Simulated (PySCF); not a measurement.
Gas-phase reaction: AlH(CH₃)₂ ⇌ AlH + C₂H₆

Computed with PySCF and rigid-rotor harmonic-oscillator thermochemistry at 1 bar. † marks an energy on the PBE0/def2-TZVP geometry and frequencies; other levels use their own. MP2 freezes the core. 6-31G* has spherical d functions here. All species are closed-shell singlets. B3LYP is the form with VWN-RPA correlation. AlH(CH₃)₂: computed as isolated molecules; such fragments, hydroxides, amides, oligomers or adducts are transient or little studied in the gas. MP2 isn't extrapolated to the basis-set limit.

| level | ΔH°(298 K), kJ |
|---|---|
| B3LYP/6-31G* | 133 |
| BLYP/def2-TZVP† | 142 |
| M06-2X/def2-TZVP† | [?] |
| MP2/def2-TZVPP† | 175 |
| LDA/def2-TZVP† | [?] |

Problem. Complete the blanks.

Solution. 
- M06-2X/def2-TZVP†, ΔH°(298 K), kJ: 164
- LDA/def2-TZVP†, ΔH°(298 K), kJ: 183
